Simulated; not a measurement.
A set of related cells and their volume per atom.

Cell A: TiNi (CsCl type, Pm-3m), 2 atoms in the cell; spin state with PBE: no moments, k-point mesh 16×16×16 on the run's own vectors.
```
NiTi
1.0
    3.01231     0.00000     0.00000
    0.00000     3.01231     0.00000
    0.00000     0.00000     3.01231
Ti Ni
1 1
Direct
  0.50000   0.50000   0.50000
  0.00000   0.00000   0.00000
```

Cell B: TiNi (P2₁/m), 4 atoms in the cell; this is a cell whose start was taken from, or built on, an entry of a structure database, and that this text hasn't matched to a measured one; spin state with PBE: no moments, k-point mesh 18×12×10 on the run's own vectors.
```
CELL_PARAMETERS angstrom
      2.93660     0.00000     0.00158
      0.00000     4.02209     0.00000
     -1.28477     0.00000     4.69113
ATOMIC_POSITIONS crystal
  Ti 0.63217 0.75000 0.78633
  Ti 0.36783 0.25000 0.21367
  Ni 0.92385 0.75000 0.33039
  Ni 0.07615 0.25000 0.66961
```

Computed with an electronic-structure code (plane waves, PAW), the program's default PAW set. Each column's cells are at rest at that level. No structure search was made; lower ones may exist. The meshes named are those of the closing points.

Values (Å³):

| cell | PBE | r2SCAN (own geometry) |
|---|---|---|
| A | 13.67 | 13.36 |
| B | 13.85 | 13.52 |

With PBE the value of B exceeds that of A by 0.18 Å³. With r2SCAN (own geometry) the value of B exceeds that of A by 0.16 Å³.

The program is a first-principles code.
